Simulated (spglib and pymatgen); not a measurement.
**TmIn in Pm-3m**

Space group Pm-3m (No. 221); a = 3.6967 Å, b = 3.6967 Å, c = 3.6967 Å, α = 90.00°, β = 90.00°, γ = 90.00°

```json
[
 {"atom": "Tm", "site": "1b", "symmetry": "m-3m", "x": "0.5000", "y": "0.5000", "z": "0.5000"},
 {"atom": "In", "site": "1a", "symmetry": "m-3m", "x": "0.0000", "y": "0.0000", "z": "0.0000"}
]
```

Question: What layers does a cut along (211) meet, and what is the surface unit cell?

Answer: Surface mesh 5.228 Å × 6.403 Å, angle 90.0°, area 33.47 Å². The stacking repeats (up to a lateral shift) every 1.509 Å. Layers (atoms within 0.1 Å grouped), per mesh:

| layer | height (Å) | atoms | gap to next (Å) |
|---|---|---|---|
| 1 | 0.00 | Tm In | 1.51 |

Structure: Materials Project mp-20848, relaxed with DFT. (spglib and pymatgen; tolerance 0.01 Å.)
